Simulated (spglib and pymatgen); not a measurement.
Space group Cmcm (No. 63); a = 3.8667 Å, b = 16.5452 Å, c = 3.8533 Å, α = β = γ = 90.00°

| atom | site | symmetry | x | y | z |
|---|---|---|---|---|---|
| Lu | 4c | m2m | 0.0000 | 0.1054 | 0.2500 |
| Si | 4c | m2m | 0.0000 | 0.4598 | 0.2500 |
| Si | 4c | m2m | 0.5000 | 0.2500 | 0.2500 |
| Ni | 4c | m2m | 0.0000 | 0.3258 | 0.2500 |

In the conventional cell, repeated periodically, the Ni atom at (0.0000, 0.3258, 0.2500) of the first cell is replaced by Sc; no atom relaxes.

Q: Give the symmetry of the changed crystal and its independent sites.

A: Orthorhombic, point group mm2 (order 4, from 8), Pearson symbol oP16. (No energy is implied.) Sites in one of the equivalent settings:

Space group Pmm2 (No. 25); a = 3.8533 Å, b = 3.8667 Å, c = 16.5452 Å, α = 90.00°, β = 90.00°, γ = 90.00°

| atom | site | symmetry | x | y | z |
|---|---|---|---|---|---|
| Lu | 1a | mm2 | 0.0000 | 0.0000 | 0.1054 |
| Lu | 1d | mm2 | 0.5000 | 0.5000 | 0.3946 |
| Si | 1a | mm2 | 0.0000 | 0.0000 | 0.4598 |
| Si | 1d | mm2 | 0.5000 | 0.5000 | 0.0402 |
| Si | 1b | mm2 | 0.0000 | 0.5000 | 0.2500 |
| Si | 1c | mm2 | 0.5000 | 0.0000 | 0.2500 |
| Sc | 1a | mm2 | 0.0000 | 0.0000 | 0.3258 |
| Ni | 1d | mm2 | 0.5000 | 0.5000 | 0.1742 |
| Lu | 1b | mm2 | 0.0000 | 0.5000 | 0.6054 |
| Lu | 1c | mm2 | 0.5000 | 0.0000 | 0.8946 |
| Si | 1b | mm2 | 0.0000 | 0.5000 | 0.9598 |
| Si | 1c | mm2 | 0.5000 | 0.0000 | 0.5402 |
| Si | 1a | mm2 | 0.0000 | 0.0000 | 0.7500 |
| Si | 1d | mm2 | 0.5000 | 0.5000 | 0.7500 |
| Ni | 1b | mm2 | 0.0000 | 0.5000 | 0.8258 |
| Ni | 1c | mm2 | 0.5000 | 0.0000 | 0.6742 |

Coordinates from mp-973633 of the Materials Project (computed, not measured). (spglib and pymatgen; tolerance 0.01 Å.)
